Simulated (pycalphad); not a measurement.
Phase fractions of Al-1.01Li-1.71Cu (at.%)

Source of the numbers: pycalphad with the COST 507 light-alloy database (1999); pressure 1 atm. The database dates from 1999; later assessments differ in places, in temperatures and in the compounds included. Amounts are mole fractions of atoms. Diffusion is slow at the low end, where real alloys seldom reach equilibrium.

```
T (K)  liquid    fcc  ALCU_THETA  ALCULI_TB  ALCULI_T1
-----  ------  -----  ----------  ---------  ---------
940     1.000      -           -          -          -
900     0.235  0.765           -          -          -
860     0.046  0.954           -          -          -
820         -    ___           -          -          -
760         -  0.993       0.007          -          -
720         -  0.978       0.022          -          -
680         -  0.968       0.021      0.011          -
640         -  0.960           -      0.040          -
600         -  0.954           -      0.046          -
560         -  0.951           -      0.049          -
520         -    ___           -        ___          -
480         -  0.946           -      0.046      0.009
440         -  0.943           -      0.039      0.018
400         -  0.941           -      0.034      0.024
```

### Question
Complete the blanks.

### Answer

- 820, fcc: 1.000
- 520, fcc: 0.949
- 520, ALCULI_TB: 0.051

Database names, with the compositions (at.%) that they take in these runs: ALCU_THETA: Al 67 Cu 32; ALCULI_TB: Al 60 Cu 32 Li 8; ALCULI_T1: Al 50 Li 25 Cu 25.
